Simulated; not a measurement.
# Hyperfine shifts in Li2NiSnO4 from spin-polarised DFT

Aim: the shifts that the unpaired electrons of Ni give to the NMR lines of 7Li, 119Sn and 17O in Li2NiSnO4 at 330 K.

Main program and level: unnamed code; DFT, r2SCAN, plane-wave PAW, default files (PAW set soft_2), collinear spin, scalar-relativistic.

**1. The starting structure**

It takes space group I-4m2 (No. 119, tetragonal). Conventional cell: a = 4.234 Å, b = 4.234 Å, c = 8.897 Å, α = 90.00°, β = 90.00°, γ = 90.00°. Nearest to Sn lie 6 O at 2.02 to 2.12 Å. Ni has 6 O at 2.11 to 2.13 Å nearest. Nearest to O lie 1 Ni at 2.11 Å and 2 Sn at 2.12 Å and 3 Li at 2.12 to 2.34 Å. Nearest to O lie 1 Ni at 2.11 Å and 3 Li at 2.12 to 2.34 Å and 2 Sn at 2.12 Å. Nearest to O lie 1 Sn at 2.02 Å and 3 Li at 2.13 to 2.43 Å and 2 Ni at 2.13 Å. O has 1 Sn at 2.02 Å and 3 Li at 2.13 to 2.43 Å and 2 Ni at 2.13 Å nearest. Farther neighbours and most contacts between anions are not listed.

The cell is a computed entry of the Materials Project; it need not be the form that is stable at ambient conditions. The run's cell holds 16 atoms, a multiple of the primitive cell, so that one ion can be reversed against another. The atoms were relaxed beforehand at this level of theory at fixed cell, with all moments parallel.

**2. Saturated spin state**

With all Ni moments parallel, the spin density at each nucleus is that of the fully magnetised paramagnet.

The input, input.yaml:

```yaml
crystal:
  lattice:
    - [8.46856214, 0.0, 0.0]
    - [0.0, 4.23428107, 0.0]
    - [-2.11714053, -2.11714053, 4.44836081]
  atoms:
    - { symbol: Sn, position: [0.3750004713, 0.2500007602, 0.5000015204] }
    - { symbol: Sn, position: [0.8750004713, 0.2500007602, 0.5000015204] }
    - { symbol: Ni, position: [-3.699e-07, -3.336e-07, -6.673e-07], spin: 2.0 }
    - { symbol: Ni, position: [0.4999996301, -3.336e-07, -6.673e-07], spin: 2.0 }
    - { symbol: O, position: [0.3816628994, 0.7633256066, 0.5266512133] }
    - { symbol: O, position: [0.8816628994, 0.7633256066, 0.5266512133] }
    - { symbol: O, position: [0.1183371774, 0.2366742052, 0.4733484103] }
    - { symbol: O, position: [0.6183371774, 0.2366742052, 0.4733484103] }
    - { symbol: O, position: [0.4883441375, 0.4766881271, 0.9533762542] }
    - { symbol: O, position: [0.9883441375, 0.4766881271, 0.9533762542] }
    - { symbol: O, position: [0.2616560769, 0.0233127277, 0.0466254554] }
    - { symbol: O, position: [0.7616560769, 0.0233127277, 0.0466254554] }
    - { symbol: Li, position: [0.2500002425, 0.5000005704, 1.1407e-06] }
    - { symbol: Li, position: [0.7500002425, 0.5000005704, 1.1407e-06] }
    - { symbol: Li, position: [0.1249993647, 0.7499983365, 0.499996673] }
    - { symbol: Li, position: [0.6249993647, 0.7499983365, 0.499996673] }
magnetization:
  spin_polarized: true
kpoints:
  mp_grid: { grid: [3, 6, 6] }
scf:
  lower_state_search: "off"
  occupations: { method: fermi_dirac, width: 0.02 }
hamiltonian:
  xc: r2scan
output:
  efg:
    contact_densities: true
    quadrupole_moments_barn: { Ni: 0.162, O: -0.02558, Li: -0.0401 }
  forces: false
  write_density: true
  write_potential: true
  elf: true
  volumetric_format: npy
```

On the command line:

```
$ dft run input.yaml --threads 4 --pin off --max-ram 8192MiB --backend cpu --events-out ev --progress --plain --runs-dir out
```

Numbers of over 12 decimals in the logs are rounded to 6 here.

The log of the run:

```text
[a pick of lines, long numbers rounded; other set-up, energy and force rows are left out]
Functional definition: r2SCAN
Crystal: 16 atoms, lattice volume = 159.511 Å³
Basis set: ecut = 500 eV, 4061 PW (Γ), exchange–correlation on 256×128×160 points (64 copies of the dense FFT grid, shifted against one another)
Symmetry: 4 space group operations
Magnetic group: BNS 119.315 (UNI 975), of the structure as read, at distance tolerance 5.4e-5 Å
k-points: 34 of 108 (time reversal used)
Functional: x = r2scan, c = r2scan; τ floored in thin density (d = 2e-4 eV/Å³)
SCF iter   1: F=-29054.511263 eV  HF=-29159.766047 eV  |F-HF|=1.05e2  |Δ(HF+E_count)|=         —  Δρ=2.49e-1 (↑6.95e-2 ↓2.49e-1)  dr2=1.17e2  dr2_τ=1.65e-1  dr2_m=1.33e1  M=0.474 μB ∫|m|=0.580 μB  β_m=0.30  ethr=3.10e-3  ⟨swp⟩=5.9  Hψ=20632  notcnv=0  defer=111
preconditioner: auto → Kerker (q_TF=auto, 2.616 Å⁻¹)  [metal: Δε(μ)=0.013 eV  Ē_g=18.069 eV  σ=0.020 eV  W_gap=0.16  n_scr=54 (ndim 8)  ℏωp=29.4 eV  f_vac=0.000  D(μ)=6.21/eV (n_scr^D=54)]
SCF iter   2: F=-29142.059453 eV  HF=-29142.803406 eV  |F-HF|=7.44e-1  |Δ(HF+E_count)|=    1.70e1  Δρ=4.91e-2 (↑3.90e-2 ↓4.91e-2)  dr2=4.95e0  dr2_τ=2.31e-1  dr2_m=1.01e0  M=3.675 μB ∫|m|=3.688 μB  β_m=0.30  ethr=3.10e-3  ⟨swp⟩=3.8  Hψ=12999  notcnv=0  defer=691  κ⁻¹=1.0e0(r=1)
SCF iter   3: F=-29143.616812 eV  HF=-29143.476940 eV  |F-HF|=1.40e-1  |Δ(HF+E_count)|=   6.74e-1  Δρ=3.95e-2 (↑2.54e-2 ↓3.95e-2)  dr2=3.07e0  dr2_τ=2.72e-2  dr2_m=6.15e-1  M=3.891 μB ∫|m|=3.923 μB  β_m=0.30  ethr=3.10e-3  ⟨swp⟩=2.3  Hψ=8098  notcnv=0  defer=831  κ⁻¹=3.1e-3(r=2)
SCF iter   4: F=-29144.779365 eV  HF=-29144.555121 eV  |F-HF|=2.24e-1  |Δ(HF+E_count)|=    1.08e0  Δρ=1.76e-2 (↑1.53e-2 ↓1.76e-2)  dr2=3.06e-1  dr2_τ=1.94e-2  dr2_m=2.84e-1  M=4.000 μB ∫|m|=4.058 μB  β_m=1.20  ethr=2.48e-3  ⟨swp⟩=2.6  Hψ=10360  notcnv=0  defer=827
SCF iter   5: F=-29145.071991 eV  HF=-29144.587746 eV  |F-HF|=4.84e-1  |Δ(HF+E_count)|=   3.26e-2  Δρ=1.18e-2 (↑6.13e-3 ↓1.18e-2)  dr2=2.76e-1  dr2_τ=2.73e-3  dr2_m=2.39e-2  M=4.000 μB ∫|m|=4.159 μB  β_m=1.20  ethr=2.47e-4  ⟨swp⟩=3.0  Hψ=10644  notcnv=0  defer=836  κ⁻¹=1.0e0(r=1)
SCF iter   6: F=-29145.088425 eV  HF=-29144.832720 eV  |F-HF|=2.56e-1  |Δ(HF+E_count)|=   2.45e-1  Δρ=7.82e-3 (↑6.67e-3 ↓7.82e-3)  dr2=2.14e-1  dr2_τ=1.52e-3  dr2_m=8.65e-4  M=4.000 μB ∫|m|=4.156 μB  β_m=1.20  ethr=2.22e-4  ⟨swp⟩=2.0  Hψ=5866  notcnv=0  defer=839  κ⁻¹=2.1e-2(r=2)
SCF iter   7: F=-29145.116481 eV  HF=-29145.052993 eV  |F-HF|=6.35e-2  |Δ(HF+E_count)|=   2.20e-1  Δρ=5.07e-3 (↑3.79e-3 ↓5.07e-3)  dr2=9.75e-2  dr2_τ=6.26e-4  dr2_m=1.27e-3  M=4.000 μB ∫|m|=4.144 μB  β_m=1.20  ethr=1.73e-4  ⟨swp⟩=2.0  Hψ=7634  notcnv=0  defer=841  κ⁻¹=1.7e-2(r=3)
SCF iter   8: F=-29145.136684 eV  HF=-29145.126859 eV  |F-HF|=9.83e-3  |Δ(HF+E_count)|=   7.39e-2  Δρ=1.42e-3 (↑1.32e-3 ↓1.42e-3)  dr2=1.08e-2  dr2_τ=5.10e-5  dr2_m=4.98e-5  M=4.000 μB ∫|m|=4.128 μB  β_m=1.20  ethr=7.86e-5  ⟨swp⟩=3.0  Hψ=10646  notcnv=0  defer=836  κ⁻¹=9.4e-4(r=4)
SCF iter   9: F=-29145.139549 eV  HF=-29145.135526 eV  |F-HF|=4.02e-3  |Δ(HF+E_count)|=   8.67e-3  Δρ=1.21e-3 (↑9.60e-4 ↓1.21e-3)  dr2=6.44e-3  dr2_τ=2.01e-5  dr2_m=4.29e-5  M=4.000 μB ∫|m|=4.132 μB  β_m=1.20  ethr=8.70e-6  ⟨swp⟩=2.0  Hψ=8854  notcnv=0  defer=836  κ⁻¹=3.7e-4(r=5)
SCF iter  10: F=-29145.140102 eV  HF=-29145.142277 eV  |F-HF|=2.17e-3  |Δ(HF+E_count)|=   6.75e-3  Δρ=7.33e-4 (↑4.85e-4 ↓7.33e-4)  dr2=3.24e-3  dr2_τ=7.72e-6  dr2_m=3.18e-5  M=4.000 μB ∫|m|=4.133 μB  β_m=1.20  ethr=5.20e-6  ⟨swp⟩=2.1  Hψ=9549  notcnv=0  defer=836  κ⁻¹=1.7e-4(r=6)
[...]
SCF iter  12: F=-29145.141122 eV  HF=-29145.140877 eV  |F-HF|=2.45e-4  |Δ(HF+E_count)|=   7.01e-4  Δρ=2.80e-4 (↑2.49e-4 ↓2.80e-4)  dr2=2.56e-4  dr2_τ=2.53e-6  dr2_m=1.84e-6  M=4.000 μB ∫|m|=4.134 μB  β_m=1.20  ethr=6.34e-7  ⟨swp⟩=2.0  Hψ=9244  notcnv=0  defer=835  κ⁻¹=5.4e-5(r=8)
SCF iter  13: F=-29145.141214 eV  HF=-29145.141160 eV  |F-HF|=5.44e-5  |Δ(HF+E_count)|=   2.83e-4  Δρ=1.50e-4 (↑1.07e-4 ↓1.50e-4)  dr2=9.46e-5  dr2_τ=6.62e-7  dr2_m=1.39e-6  M=4.000 μB ∫|m|=4.134 μB  β_m=1.20  ethr=2.07e-7  ⟨swp⟩=2.0  Hψ=9244  notcnv=0  defer=835  κ⁻¹=7.8e-5(r=8)
SCF iter  14: F=-29145.141321 eV  HF=-29145.141280 eV  |F-HF|=4.11e-5  |Δ(HF+E_count)|=   1.20e-4  Δρ=6.85e-5 (↑6.85e-5 ↓6.58e-5)  dr2=4.27e-5  dr2_τ=2.62e-7  dr2_m=1.17e-7  M=4.000 μB ∫|m|=4.133 μB  β_m=1.20  ethr=7.63e-8  ⟨swp⟩=1.5  Hψ=4946  notcnv=0  defer=835  κ⁻¹=4.3e-5(r=8)
SCF iter  15: F=-29145.141328 eV  HF=-29145.141293 eV  |F-HF|=3.49e-5  |Δ(HF+E_count)|=   1.36e-5  Δρ=2.61e-5 (↑2.44e-5 ↓2.61e-5)  dr2=4.67e-6  dr2_τ=3.22e-8  dr2_m=1.29e-7  M=4.000 μB ∫|m|=4.133 μB  β_m=1.20  ethr=3.45e-8  ⟨swp⟩=2.0  Hψ=8823  notcnv=0  defer=835  κ⁻¹=1.2e-5(r=8)
SCF iter  16: F=-29145.141329 eV  HF=-29145.141300 eV  |F-HF|=2.93e-5  |Δ(HF+E_count)|=   6.27e-6  Δρ=1.65e-5 (↑1.59e-5 ↓1.65e-5)  dr2=2.07e-6  dr2_τ=1.70e-8  dr2_m=9.48e-9  M=4.000 μB ∫|m|=4.134 μB  β_m=1.20  ethr=3.77e-9  ⟨swp⟩=2.5  Hψ=8810  notcnv=0  defer=835  κ⁻¹=8.6e-5(r=8)
SCF iter  17: F=-29145.141331 eV  HF=-29145.141326 eV  |F-HF|=5.28e-6  |Δ(HF+E_count)|=   2.58e-5  Δρ=1.28e-5 (↑1.15e-5 ↓1.28e-5)  dr2=9.63e-7  dr2_τ=8.82e-9  dr2_m=1.09e-8  M=4.000 μB ∫|m|=4.133 μB  β_m=1.20  ethr=1.67e-9  ⟨swp⟩=2.0  Hψ=8821  notcnv=0  defer=835  κ⁻¹=7.2e-5(r=8)
[...]
SCF converged after 21 iterations
Magnetization: 4.0000 μB (64.0000 up, 60.0000 down)
Absolute magnetization: 4.1290 μB (∫|ρ↑−ρ↓|, with the PAW one-centre terms)
Per-site moments (μB) at R_I (Å): [(-0.00145308, 0.831919), (-0.00145308, 0.831919), (1.670617, 0.868570), (1.670617, 0.868570), (0.051037, 0.868570), (0.051037, 0.868570), (0.051037, 0.868571), (0.051037, 0.868571), (0.093355, 0.831919), (0.093355, 0.831919), (0.093356, 0.831922), (0.093356, 0.831922), (0.000483501, 0.877501), (0.000483501, 0.877501), (-0.000790171, 0.874688), (-0.000790171, 0.874688)]
Free energy (F): -29145.141331 eV
Fermi energy:    9.951453 eV
--- PAW observables at the nuclei: V_zz in 10²¹ V/m², potentials from the cell's mean, atoms counted from 1 ---
  atom   1  Sn V_zz =   -16.957808   η = 0.0000   by run symmetry: allowed
            electrostatic potential = -8172.080067 V   contact ρ = 1235455.251409 e/Å³   contact ρ_s (e/Å³): all electrons -0.929438, valence -0.909310
  atom   2  Sn V_zz =   -16.957808   η = 0.0000   by run symmetry: allowed
            electrostatic potential = -8172.080067 V   contact ρ = 1235455.251409 e/Å³   contact ρ_s (e/Å³): all electrons -0.929438, valence -0.909310
  atom   3  Ni V_zz =    -0.218159   η = 0.0005   by run symmetry: allowed   C_q = -0.8546 MHz
            electrostatic potential = -3568.191005 V   contact ρ = 130261.511385 e/Å³   contact ρ_s (e/Å³): all electrons -1.189210, valence +4.327969
  atom   4  Ni V_zz =    -0.218159   η = 0.0005   by run symmetry: allowed   C_q = -0.8546 MHz
            electrostatic potential = -3568.191005 V   contact ρ = 130261.511385 e/Å³   contact ρ_s (e/Å³): all electrons -1.189210, valence +4.327969
  atom   5  O  V_zz =    +7.434271   η = 0.5961   by run symmetry: allowed   C_q = -4.5983 MHz
            electrostatic potential = -624.554791 V   contact ρ = 2151.765385 e/Å³   contact ρ_s (e/Å³): all electrons +0.407219, valence +0.496667
  atom   6  O  V_zz =    +7.434271   η = 0.5961   by run symmetry: allowed   C_q = -4.5983 MHz
            electrostatic potential = -624.554791 V   contact ρ = 2151.765385 e/Å³   contact ρ_s (e/Å³): all electrons +0.407219, valence +0.496667
  atom   7  O  V_zz =    +7.434280   η = 0.5961   by run symmetry: allowed   C_q = -4.5983 MHz
            electrostatic potential = -624.554801 V   contact ρ = 2151.765395 e/Å³   contact ρ_s (e/Å³): all electrons +0.407223, valence +0.496670
  atom   8  O  V_zz =    +7.434280   η = 0.5961   by run symmetry: allowed   C_q = -4.5983 MHz
            electrostatic potential = -624.554801 V   contact ρ = 2151.765395 e/Å³   contact ρ_s (e/Å³): all electrons +0.407223, valence +0.496670
  atom   9  O  V_zz =    -7.288561   η = 0.5479   by run symmetry: allowed   C_q = +4.5081 MHz
            electrostatic potential = -624.944782 V   contact ρ = 2152.109427 e/Å³   contact ρ_s (e/Å³): all electrons +0.969310, valence +1.118235
  atom  10  O  V_zz =    -7.288561   η = 0.5479   by run symmetry: allowed   C_q = +4.5081 MHz
            electrostatic potential = -624.944782 V   contact ρ = 2152.109427 e/Å³   contact ρ_s (e/Å³): all electrons +0.969310, valence +1.118235
  atom  11  O  V_zz =    -7.288573   η = 0.5479   by run symmetry: allowed   C_q = +4.5081 MHz
            electrostatic potential = -624.944812 V   contact ρ = 2152.109454 e/Å³   contact ρ_s (e/Å³): all electrons +0.969308, valence +1.118235
  atom  12  O  V_zz =    -7.288573   η = 0.5479   by run symmetry: allowed   C_q = +4.5081 MHz
            electrostatic potential = -624.944812 V   contact ρ = 2152.109454 e/Å³   contact ρ_s (e/Å³): all electrons +0.969308, valence +1.118235
  atom  13  Li V_zz =    +0.211842   η = 0.0000   by run symmetry: allowed   C_q = -0.2054 MHz
            electrostatic potential = -173.371237 V   contact ρ = 94.009664 e/Å³   contact ρ_s (e/Å³): all electrons -0.002370, valence -0.002358
  atom  14  Li V_zz =    +0.211842   η = 0.0000   by run symmetry: allowed   C_q = -0.2054 MHz
            electrostatic potential = -173.371237 V   contact ρ = 94.009664 e/Å³   contact ρ_s (e/Å³): all electrons -0.002370, valence -0.002358
  atom  15  Li V_zz =    +0.136797   η = 0.0000   by run symmetry: allowed   C_q = -0.1326 MHz
            electrostatic potential = -172.873722 V   contact ρ = 93.997712 e/Å³   contact ρ_s (e/Å³): all electrons -0.005034, valence -0.004602
  atom  16  Li V_zz =    +0.136797   η = 0.0000   by run symmetry: allowed   C_q = -0.1326 MHz
            electrostatic potential = -172.873722 V   contact ρ = 93.997712 e/Å³   contact ρ_s (e/Å³): all electrons -0.005034, valence -0.004602
--- Band table (eV; the first three rows and the last of 68) ---
  k-point 0 ↑: bands = ["-99.2173", "-99.2173", "-58.1290", "-58.1290", "-58.1018", "-58.1018", "-58.1018", "-58.1018", "-36.9279", "-36.9274", "-36.4410", "-36.4407", "-13.5342", "-13.4765", "-13.4494", "-13.1807", "-12.7605", "-12.7473", "-12.6823", "-12.6616", "-12.6616", "-12.6602", "-11.3036", "-10.3266", "-10.2122", "-9.7063", "-9.5000", "-8.7006", "-8.5769", "-8.5574", "1.6465", "2.6723", "2.6724", "2.9550", " [...]
  k-point 1 ↑: bands = ["-99.2173", "-99.2173", "-58.1290", "-58.1290", "-58.1018", "-58.1018", "-58.1018", "-58.1018", "-36.9279", "-36.9274", "-36.4410", "-36.4407", "-13.5363", "-13.4765", "-13.4472", "-13.1807", "-12.7605", "-12.7473", "-12.6824", "-12.6611", "-12.6611", "-12.6602", "-11.2346", "-10.3442", "-10.1795", "-9.7263", "-9.6235", "-8.7102", "-8.5525", "-8.5410", "1.6621", "2.5965", "2.5966", "2.9545", " [...]
  k-point 2 ↑: bands = ["-99.2173", "-99.2173", "-58.1290", "-58.1290", "-58.1018", "-58.1018", "-58.1018", "-58.1017", "-36.9278", "-36.9274", "-36.4411", "-36.4407", "-13.5402", "-13.4765", "-13.4431", "-13.1807", "-12.7605", "-12.7472", "-12.6824", "-12.6602", "-12.6602", "-12.6602", "-11.0562", "-10.3442", "-10.1795", "-9.9038", "-9.7263", "-8.7269", "-8.5525", "-8.4769", "1.6621", "2.4625", "2.4625", "2.9545", " [...]
  k-point 33 ↓: bands = ["-96.0797", "-96.0797", "-55.1411", "-55.1411", "-55.1078", "-55.1078", "-55.1078", "-55.1077", "-36.9282", "-36.9280", "-36.4402", "-36.4400", "-13.3898", "-13.2959", "-13.1413", "-13.0270", "-12.7715", "-12.7655", "-12.6824", "-12.6823", "-12.6746", "-12.6652", "-10.2096", "-10.1927", "-10.1088", "-10.0985", "-9.5158", "-9.5155", "-8.8709", "-8.5505", "0.2611", "0.9737", "3.5187", "3.7677", [...]
```

Elapsed: 2.1 min, on 4 threads of Arm Neoverse V1, shared host; peak memory 1.4 GiB; 8.3 min of CPU time.

The cell holds 4.00 μB on 2 Ni, so S = 1.00. The contact field is B = (2μ₀/3) μB ρ_s, 7.769 T for 1 e/Å³, and A_iso = γB/(2πS) sums over all ions. The valence part leaves out the polarisation of the shells that the files keep in the core (H has none; for Li and Na most or all inner electrons count as valence):

| site | atom | atoms in cell | links to Ni | field (T) | valence part (T) | A_iso (MHz) |
| --- | --- | --- | --- | --- | --- | --- |
| Li(1) | 13 | 2 | 6 Ni through links of 89° (8) and 180° (2) | -0.0184 | -0.0183 | -0.305 |
| Li(2) | 15 | 2 | 4 Ni through links of 84 to 93° (8) | -0.0391 | -0.0358 | -0.647 |
| Sn | 1 | 2 | 4 Ni through links of 93 to 96° (8) | -7.22 | -7.06 | 115 |
| O(1) | 5 | 4 | bonded to 1 Ni at 2.11 Å | 3.16 | 3.86 | -18.3 |
| O(2) | 9 | 4 | bonded to 2 Ni at 2.13 Å | 7.53 | 8.69 | -43.5 |

Spin density in the ab plane at fractional z = 0.500, with atoms of Sn and O and Li within 0.2 Å of it.

Values in units of 1e-2 e/Å³, 7 rows by 16 columns, each cell a mean:
```
 0.0  0.0  0.0  0.0 -0.1  0.0  0.1 -0.1  0.0  0.0  0.0  0.0 -0.1  0.0  0.1 -0.1
 0.0  0.0  0.0  0.0 -0.1  1.2  2.9  0.0  0.0  0.0  0.0  0.0 -0.1  1.3  2.8  0.0
 0.0  0.0  0.0  0.0 -0.1  0.2  0.4 -0.1  0.0  0.0  0.0  0.0 -0.1  0.2  0.4 -0.1
 0.0 -0.1 -0.1 -0.1 -0.1 -0.1 -0.1 -0.1  0.0 -0.1 -0.1 -0.1 -0.1 -0.1 -0.1 -0.1
-0.1  0.6  1.4  0.0 -0.1  0.0  0.0 -0.1 -0.1  0.6  1.4  0.0 -0.1  0.0  0.0 -0.1
-0.1  0.9  2.0  0.0 -0.1  0.0  0.0 -0.1 -0.1  0.9  2.0  0.0 -0.1  0.0  0.0 -0.1
 0.0 -0.1 -0.1 -0.1 -0.1 -0.1 -0.1 -0.1  0.0 -0.1 -0.1 -0.1 -0.1 -0.1 -0.1 -0.1
```
Columns run along a (8.5 Å), rows up along b (4.2 Å). Atoms in or near the plane, at fractional coordinates: Sn at (0.38, 0.25), Sn at (0.88, 0.25), O at (0.38, 0.76), O at (0.88, 0.76), O at (0.12, 0.24), O at (0.62, 0.24), Li at (0.12, 0.75), Li at (0.62, 0.75).

[end of part 1 of 2]

[Logs are printed without paths, hosts, clocks, repeated set-up lines and the standing remarks that a program may print on its own settings, such as how far it seeks lower states.]

[Hosts, paths, dates, database ids (printed as entryN), source tags and the programs' standing remarks are cut or masked in the printed files.]
